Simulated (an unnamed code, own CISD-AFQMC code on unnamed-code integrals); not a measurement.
H2B2O, SMILES `BB=O` (charge 0, multiplicity 1).

Cartesian coordinates (Å):
```xyz
5

B     -0.6277     0.0074     0.3969
B      0.9393    -0.0111    -0.1734
O      2.0707    -0.0244    -0.5855
H     -1.2100    -1.0098     0.5831
H     -1.1722     1.0378     0.6207
```
Charge 0, spin multiplicity 1.

Frozen-core correlation energies in cc-pVTZ at a geometry from B3LYP-D3(BJ)/def2-TZVP, on an HF energy of -125.45847 Ha (<S^2> = 0.00). Wave-function levels are from the unnamed code, the walk from an own CISD-AFQMC code on the unnamed code integrals (time step 0.005/Ha, trial state from CCSD amplitudes, largest double 0.04).

| level | correlation energy (mHa) |
|---|---|
| MP2 | -419.5 |
| CCSD | -436.0 |
| CCSD(T) | -454.5 |

Question: What correlation energy does phaseless AFQMC give, and where does it lie among these levels?

Answer: -455.4 ± 0.4 mHa (one standard error). AFQMC minus each level: MP2 -35.9 mHa, CCSD -19.4 mHa, CCSD(T) -0.9 mHa.
